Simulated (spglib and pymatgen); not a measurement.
GdAl7Au3: one structure

```yaml
crystal:
  lattice:
    - [4.03271, 2.32828, 6.99284]
    - [-4.03271, 2.32828, 6.99284]
    - [0.00000, -4.65657, 6.99284]
  atoms:
    - { symbol: Gd, position: [0.50000, 0.50000, 0.50000] }
    - { symbol: Gd, position: [0.00000, 0.00000, 0.00000] }
    - { symbol: Al, position: [0.16851, 0.35282, 0.56796] }
    - { symbol: Al, position: [0.83149, 0.64718, 0.43204] }
    - { symbol: Al, position: [0.56796, 0.16851, 0.35282] }
    - { symbol: Al, position: [0.43204, 0.83149, 0.64718] }
    - { symbol: Al, position: [0.35282, 0.56796, 0.16851] }
    - { symbol: Al, position: [0.64718, 0.43204, 0.83149] }
    - { symbol: Al, position: [0.93204, 0.14718, 0.33149] }
    - { symbol: Al, position: [0.06796, 0.85282, 0.66851] }
    - { symbol: Al, position: [0.14718, 0.33149, 0.93204] }
    - { symbol: Al, position: [0.85282, 0.66851, 0.06796] }
    - { symbol: Al, position: [0.33149, 0.93204, 0.14718] }
    - { symbol: Al, position: [0.66851, 0.06796, 0.85282] }
    - { symbol: Al, position: [0.75000, 0.75000, 0.75000] }
    - { symbol: Al, position: [0.25000, 0.25000, 0.25000] }
    - { symbol: Au, position: [0.57336, 0.92663, 0.25000] }
    - { symbol: Au, position: [0.42663, 0.07336, 0.75000] }
    - { symbol: Au, position: [0.25000, 0.57337, 0.92663] }
    - { symbol: Au, position: [0.75000, 0.42663, 0.07337] }
    - { symbol: Au, position: [0.92663, 0.25000, 0.57336] }
    - { symbol: Au, position: [0.07336, 0.75000, 0.42663] }
```

Problem. What is the symmetry of this crystal? Give space group, standard cell and sites.

Solution. Trigonal, point group -3m, Pearson symbol hR22; the primitive cell holds 22 atoms. Sites, in one of the equivalent choices of origin:

Space group R-3c, hexagonal axes (No. 167); a = b = 8.065 Å, c = 20.979 Å, α = β = 90.00°, γ = 120.00°

| atom | site | symmetry | x | y | z |
|---|---|---|---|---|---|
| Gd | 6b | -3. | 0.0000 | 0.0000 | 0.0000 |
| Al | 36f | 1 | 0.1946 | 0.2049 | 0.1369 |
| Al | 6a | 32 | 0.0000 | 0.0000 | 0.2500 |
| Au | 18e | .2 | 0.3234 | 0.3234 | 0.2500 |

The structure is the DFT-relaxed one (GGA, GGA+U or r2SCAN) of Materials Project entry mp-22711. Analysis: spglib and pymatgen, 0.01 Å.
